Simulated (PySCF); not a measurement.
C4H9O2 (cation, charge +1), SMILES CCOC(C)=[OH+] (GFN2-xTB optimised geometry):

```
15

C     -2.813     1.022    -3.973
C     -2.091    -0.043    -3.176
O     -1.540     0.584    -1.985
C     -0.804    -0.034    -1.175
C     -0.288     0.692     0.000
O     -0.524    -1.279    -1.399
H     -3.614     1.463    -3.388
H     -2.126     1.806    -4.278
H     -3.241     0.570    -4.863
H     -2.770    -0.838    -2.853
H     -1.269    -0.491    -3.742
H     -0.643     1.720     0.000
H      0.804     0.692     0.000
H     -0.609     0.203     0.922
H      0.052    -1.720    -0.750
```

Computed with PBE0/def2-TZVP in PySCF.

Q: What are the frontier orbital energies?

A: HOMO-2 -15.33 eV, HOMO-1 -14.87 eV, HOMO -14.23 eV, LUMO -6.57 eV, LUMO+1 -4.25 eV.

On the same geometry PBE/def2-TZVP (PySCF 2.14.0) gives HOMO-2 -13.79 eV, HOMO-1 -13.37 eV, HOMO -12.78 eV, LUMO -7.67 eV, LUMO+1 -5.18 eV.

Meta-Löwdin charges at PBE0/def2-TZVP: C1 -0.35, C2 -0.01, O3 -0.19, C4 0.60, C5 -0.40, O6 -0.35, H7 0.14, H8 0.14, H9 0.16, H10 0.15, H11 0.15, H12 0.19, H13 0.19, H14 0.19, H15 0.41.
